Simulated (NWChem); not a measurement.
CH₆AlClSi; SMILES [CH3][Al]([SiH3])[Cl]

Program: NWChem. Pople sets run with spherical d functions. Medium grid unless said otherwise, to which SCAN and Minnesota functionals are sensitive. Coordinates come from a PBE-D3(BJ)/def2-SVP optimisation. B3LYP is NWChem's, with the RPA form of VWN correlation.

For level B3LYP/6-31G*:

| Property | Result |
|---|---|
| highest occupied level (eV) | -7.30 |
| orbital gap (eV) | 5.58 |

Problem. What are these values for level r2SCAN/6-31G*?

Solution. 
| Quantity | Value |
|---|---|
| highest occupied level (eV) | -6.68 |
| orbital gap (eV) | 4.60 |
